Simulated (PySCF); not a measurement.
Br₃Si, SMILES Br[Si](Br)Br, multiplicity 2. Atoms are numbered in the order given.

```xyz
4

Br     1.8365     1.0603    -0.0866
Si     0.0000     0.0000     0.6495
Br    -1.8365     1.0603    -0.0866
Br     0.0000    -2.1206    -0.0866
```
Charge 0, spin multiplicity 2.

Coordinates come from a B3LYP-D3(BJ)/def2-SVP optimisation. The isomer is the one that the SMILES or the coordinates give; other isomers of the formula were not compared.

Method: PBE/def2-TZVP run with PySCF.

ESP charges are fitted to the potential on shells at 1.4 to 2.0 van der Waals radii. Atomic charges (e):

| atom | Mulliken | Löwdin | meta-Löwdin | ESP fit | Mulliken spin |
|---|---|---|---|---|---|
| Br1 | -0.13 | 0.20 | (withheld) | -0.03 | 0.12 |
| Si2 | 0.38 | -0.59 | (withheld) | 0.09 | 0.64 |
| Br3 | -0.13 | 0.20 | (withheld) | -0.03 | 0.12 |
| Br4 | -0.13 | 0.20 | (withheld) | -0.03 | 0.12 |

Problem. Some entries are withheld; supply them. (The exact figures need the calculation; the answer reports its results.)

Solution. 
- Br1, meta-Löwdin: -0.17
- Si2, meta-Löwdin: 0.52
- Br3, meta-Löwdin: -0.17
- Br4, meta-Löwdin: -0.17

Computed Mayer and Wiberg (Löwdin basis) orders of the bonds:
| bond | Mayer | Wiberg |
|---|---|---|
| Br1–Si2 | 1.21 | 1.87 |
| Si2–Br3 | 1.21 | 1.87 |
| Si2–Br4 | 1.21 | 1.87 |
